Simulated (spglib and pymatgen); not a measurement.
# Cs3VSe4 structure problem

```yaml
crystal:
  lattice:
    - [-4.30387, 4.30387, 4.30387]
    - [4.30387, -4.30387, 4.30387]
    - [4.30387, 4.30387, -4.30387]
  atoms:
    - { symbol: Cs, position: [0.50000, 0.50000, 0.00000] }
    - { symbol: Cs, position: [0.00000, 0.50000, 0.50000] }
    - { symbol: Cs, position: [0.50000, 0.00000, 0.50000] }
    - { symbol: V, position: [0.00000, 0.00000, 0.00000] }
    - { symbol: Se, position: [0.30708, 0.00000, 0.00000] }
    - { symbol: Se, position: [0.00000, 0.00000, 0.30708] }
    - { symbol: Se, position: [0.00000, 0.30708, 0.00000] }
    - { symbol: Se, position: [0.69292, 0.69292, 0.69292] }
```

**Question.** Compute the reciprocal basis b1, b2, b3 (a_i·b_j = 2π δ_ij).

**Answer.** rows in 1/Å:
```
0.0000  0.7299  0.7299
0.7299  0.0000  0.7299
0.7299  0.7299  0.0000
```

Zone volume 0.7779 Å⁻³.

**Question.** How many irreducible k-points remain of a Γ-centred 8×8×8 mesh, with time reversal?

**Answer.** 29 of 512.

Coordinates from mp-1120763 of the Materials Project (computed, not measured). By spglib and pymatgen, symprec 0.01 Å.
